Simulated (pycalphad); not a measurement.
Source of the numbers: pycalphad with the COST 507 light-alloy database (1999); pressure 1 atm. The data set is of 1999 and partly superseded. Phase fractions are per mole of atoms. Kinetics are ignored, which matters at the lower temperatures.

### Question
Give the equilibrium state of W-74.5Al (at.%) at 477 °C.

### Answer
AL4W, fraction 0.927, with 80.0 Al at.%; BCC_A2, fraction 0.073, with 4.9 Al at.%.

### Question
Give the equilibrium state of W-74.5Al (at.%) at 1477 °C.

### Answer
LIQUID, fraction 0.581, with 80.2 Al at.%; AL2W, fraction 0.419, with 66.7 Al at.%.

Database names, with the compositions (at.%) that they take in these runs: AL2W: Al 67 W 33; AL4W: Al 80 W 20. BCC_A2 is bcc.
